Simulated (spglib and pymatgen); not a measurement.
**K$_{3}$Mo$_{2}$Cl$_{9}$ structure problem**

The cell below is in an arbitrary setting: basis, origin, orientation and order of atoms are not standard.

```cif
data_Cl18K6Mo4
_chemical_formula_sum 'Cl18 K6 Mo4'
_space_group_name_H-M_alt 'P 1'
_space_group_IT_number 1
_cell_length_a 12.27063
_cell_length_b 18.55287
_cell_length_c 21.08525
_cell_angle_alpha 56.003
_cell_angle_beta 54.412
_cell_angle_gamma 109.311
loop_
_space_group_symop_operation_xyz
  'x, y, z'
loop_
_atom_site_label
_atom_site_type_symbol
_atom_site_fract_x
_atom_site_fract_y
_atom_site_fract_z
_atom_site_occupancy
Cl1 Cl 0.14613 0.09538 0.84950 1
Cl2 Cl 0.85324 0.71108 0.23380 1
Cl3 Cl 0.46369 0.09538 0.53194 1
Cl4 Cl 0.20836 0.73352 0.55258 1
Cl5 Cl 0.58557 0.27822 0.84910 1
Cl6 Cl 0.17080 0.71108 0.91624 1
Cl7 Cl 0.37183 0.75394 0.19094 1
Cl8 Cl 0.68939 0.75394 0.87338 1
Cl9 Cl 0.35986 0.61966 0.50766 1
Cl10 Cl 0.04230 0.61966 0.82522 1
Cl11 Cl 0.65884 0.73073 0.55537 1
Cl12 Cl 0.87845 0.66252 0.46480 1
Cl13 Cl 0.56089 0.66252 0.78236 1
Cl14 Cl 0.07285 0.64287 0.14323 1
Cl15 Cl 0.52334 0.64008 0.14602 1
Cl16 Cl 0.25135 0.27745 0.50865 1
Cl17 Cl 0.48034 0.09615 0.18995 1
Cl18 Cl 0.26801 0.27822 0.16666 1
K1 K 0.59540 0.18680 0.28641 1
K2 K 0.96962 0.18680 0.91219 1
K3 K 0.61585 0.18680 0.59930 1
K4 K 0.11585 0.18680 0.09930 1
K5 K 0.76207 0.18680 0.78641 1
K6 K 0.13629 0.18680 0.41219 1
Mo1 Mo 0.36941 0.18680 0.17907 1
Mo2 Mo 0.20274 0.18680 0.67907 1
Mo3 Mo 0.52895 0.18680 0.01953 1
Mo4 Mo 0.36228 0.18680 0.51953 1
```

### Question
Find the space group, the conventional cell and the occupied Wyckoff positions.

### Answer
Hexagonal, point group 6/m, Pearson symbol hP28; the primitive cell holds 28 atoms. Sites, in one of the equivalent choices of origin:

Space group P6₃/m (No. 176); a = b = 7.084 Å, c = 17.147 Å, α = β = 90.00°, γ = 120.00°

| atom | site | symmetry | x | y | z |
|---|---|---|---|---|---|
| K | 4f | 3.. | 0.6667 | 0.3333 | 0.0629 |
| K | 2a | -6.. | 0.0000 | 0.0000 | 0.2500 |
| Mo | 4f | 3.. | 0.3333 | 0.6667 | 0.1702 |
| Cl | 6h | m.. | 0.5458 | 0.0009 | 0.2500 |
| Cl | 12i | 1 | 0.1281 | 0.3476 | 0.0912 |

Structure: Materials Project mp-620069, relaxed with DFT. (spglib and pymatgen; tolerance 0.01 Å.)
